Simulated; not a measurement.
Consider SrTlBr3 (cubic perovskite) (Pm-3m).

```xyz
5
Lattice="5.8582 0.0000 0.0000 0.0000 5.8582 0.0000 0.0000 0.0000 5.8582" Properties=species:S:1:pos:R:3 pbc="T T T"
Tl    0.0000    0.0000    0.0000
Sr    2.9291    2.9291    2.9291
Br    2.9291    2.9291    0.0000
Br    2.9291    0.0000    2.9291
Br    0.0000    2.9291    2.9291
```

The structure was relaxed with PBE-D3(BJ). The runs that relaxed it are not among those shown. Spin-orbit coupling is left out unless a run names it. PAW set soft_2, made with PBE.

Gaps computed with an electronic-structure code without a self-energy: PBE 3.18 eV, r2SCAN 3.63 eV and HSE06 4.24 eV.

**Question.** What gap should G0W0 on PBE give (2×2×2 mesh, 600 empty bands, screening to 120 eV, default PAW files)?

About 5.05 eV: on its mesh the run moves the gap from 3.17 eV by +1.88 eV. Among the scalar-relativistic levels given, HSE06 is nearest (−0.81 eV). Bands and cutoff are finite, so the gap is not at the basis limit. The miss can reach some tenths of an eV and take either sign; the mesh is an error of its own. The 2×2×2 mesh is coarse for this cell (its supercell is 12 Å along the shortest edge). The RPA ε∞ on it, from the PBE start, is 3.33; such meshes misread the long-range screening, most where the gap is narrow. Where an edge is built on 6p states of lead, bismuth or thallium, scalar-relativistic gaps usually stand too wide, by a few tenths to over one eV. This is the ideal cubic cell; many perovskites, halides above all, are cubic only on average, and local tilts or off-centring can widen the gap. The many-body steps are scalar-relativistic: spin-orbit coupling is not in them.

Measured cost of this study's runs, whether or not they are used above (SrTlBr3, 5 atoms), all on 4 threads of Arm Neoverse V2, shared host:

| run | level | k-mesh | cutoff | empty bands | screening cutoff | frequencies | wall time |
| --- | --- | --- | --- | --- | --- | --- | --- |
| SCF and bands | PBE | 4×4×4 | 420 eV | – | – | – | 2.4 s |
| G0W0 | PBE | 2×2×2 | 420 eV | 600 | 120 eV | contour deformation | 43 s |
| SCF and bands | HSE06 | 4×4×4 | 420 eV | – | – | – | 40 s |
| SCF and bands | r2SCAN | 4×4×4 | 500 eV | – | – | – | 2.9 s |

[Paths, hosts, dates, memory and timing lines, banners, echoed tables and standing remarks are left out of the program output.]

[Logs are printed without paths, hosts, clocks, repeated set-up lines and the standing remarks that a program may print on its own settings, such as how far it seeks lower states.]

[Runs of the session that timed out or met a known fault of the program may be left out.]

[Cells called generated may have been cut or substituted from an entry of the Crystallography Open Database or the Materials Project.]

[Hosts, paths, dates, database ids (printed as entryN), source tags and the programs' standing remarks are cut or masked in the printed files.]
